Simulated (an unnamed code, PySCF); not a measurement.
Gas-phase reaction (SMILES): C1CC12CC2 + 6 [H][H] (H2) -> 5 C (CH4); energy of full hydrogenation.

Each molecule is optimised on its own at B3LYP-D3(BJ)/def2-TZVP (unnamed code). Cores are frozen in the correlated levels unless marked. No spin-orbit coupling. Non-relativistic. Basis-set limits of correlation are two-point, X^-3; Hartree-Fock from the larger set. [CCSD(T)-MP2]/basis is that difference in the basis named. Thermal terms are rigid-rotor harmonic-oscillator values from B3LYP-D3(BJ) frequencies (PySCF) at 298.15 K and 1 atm. 1 Eh = 627.5095 kcal/mol.

| species | E, RI-MP2/CBS(cc-pVTZ,cc-pVQZ)+[CCSD(T)-MP2]/cc-pVTZ (unnamed code) (Eh) | E, PBE/def2-TZVPD (unnamed code) (Eh) | H - E (Eh) | G - E (Eh) |
|---|---|---|---|---|
| C1CC12CC2 | -194.99975 | -195.07246 | 0.12061 | 0.08870 |
| [H][H] (H2) | -1.17529 | -1.16589 | 0.01336 | -0.00144 |
| C (CH4) | -40.46125 | -40.46301 | 0.04840 | 0.02728 |

### Question
Work out ΔE and ΔH, ΔG, ΔS and the equilibrium constant at 298.15 K at the first level, then ΔH at the second.

### Answer

1. ΔE = [5×(-40.46125)] - [(-194.99975) + 6×(-1.17529)] = -0.25476 Eh = -159.9 kcal/mol at RI-MP2/CBS(cc-pVTZ,cc-pVQZ)+[CCSD(T)-MP2]/cc-pVTZ.
2. The terms H - E add up to 0.04123 Eh, so ΔH = (-0.25476 + (0.04123))×627.5095 = -134.0 kcal/mol.
3. The terms G - E add up to 0.05634 Eh, so ΔG = -124.5 kcal/mol, and ΔS = (0.04123 - (0.05634))×627509.5/298.15 = -31.8 cal/(mol K).
4. log10 K = -ΔG/(RT ln 10) = 91.3, with RT ln 10 = 1.3642 kcal/mol.
5. At PBE/def2-TZVPD the same steps give ΔE = -155.2 and ΔH = -129.3 kcal/mol, a shift of +4.7 from the first level.
6. Tabulated enthalpies of formation (C1CC12CC2 44.3 kcal/mol, G2/97 table; [H][H] (H2) 0.0 kcal/mol, zero by definition; C (CH4) -17.8 kcal/mol, ATcT 1.112) give ΔH = -133.3, so the errors are -0.7 and +4.0 kcal/mol; the tables hold anharmonic motion, scalar relativity, which both levels lack, and core correlation, which the frozen-core level lacks. G2/97 and CRC values are older and not checked against later work.
